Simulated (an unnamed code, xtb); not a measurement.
One start relaxed at several levels (xtb for GFN2-xTB, else the unnamed code in def2-TZVP; the unnamed code runs restricted): [Al(Me)2(OH2)]+, ligands placed rigidly round Al1: trigonal pyramidal.

```xyz
12

Al     0.4738     0.6393     0.7756
C      0.0638     1.1835    -1.0689
H      0.9641     1.5304    -1.5883
H     -0.6484     2.0182    -1.1026
H     -0.3635     0.3676    -1.6670
C     -1.1771    -0.4088     0.9986
H     -1.0333    -1.4660     0.7333
H     -2.0036    -0.0315     0.3838
H     -1.5205    -0.3976     2.0389
O      1.5302    -0.8533     0.2600
H      1.5499    -1.2834    -0.6071
H      2.1645    -1.2983     0.8435
```
Charge +1, spin multiplicity 1.

Bonds are judged by distance (1.2 times the sum of covalent radii, 1.32 for bridging hydrogen, 1.5 where pieces are held stiffly; atoms across a flat four-ring of two O, N, S or halogen bridges, and doubly bridged s-block atoms, are not joined).

```json
[
 {"level": "GFN2-xTB", "first stationary point": "minimum", "lowering from it (kcal/mol)": "0.0", "final structure": "same bonds, T-shaped, trans C/C", "point group": "C2v", "Al–C bonds (Å)": "1.968", "Al–O bonds (Å)": "1.902", "C–H bonds (Å)": "1.095 to 1.098", "lowest mode (cm⁻¹)": "100", "rough cost (core-s, shared machine)": "-"},
 {"level": "PBE", "first stationary point": "minimum", "lowering from it (kcal/mol)": "0.0", "final structure": "same bonds, planar with angles of 106°, 106° and 148°", "point group": "C2v", "Al–C bonds (Å)": "1.927", "Al–O bonds (Å)": "1.930", "C–H bonds (Å)": "1.100 to 1.101", "lowest mode (cm⁻¹)": "54", "rough cost (core-s, shared machine)": "400"},
 {"level": "B3LYP (VWN5)", "first stationary point": "minimum", "lowering from it (kcal/mol)": "0.0", "final structure": "___", "point group": "C2v", "Al–C bonds (Å)": "___", "Al–O bonds (Å)": "___", "C–H bonds (Å)": "___", "lowest mode (cm⁻¹)": "52", "rough cost (core-s, shared machine)": "600"}
]
```

**Question.** Estimate the withheld B3LYP (VWN5) entries.

**Answer.** 
- B3LYP (VWN5), final structure: same bonds, planar with angles of 106°, 106° and 147°
- B3LYP (VWN5), Al–C bonds (Å): 1.922
- B3LYP (VWN5), Al–O bonds (Å): 1.918
- B3LYP (VWN5), C–H bonds (Å): 1.092 to 1.094
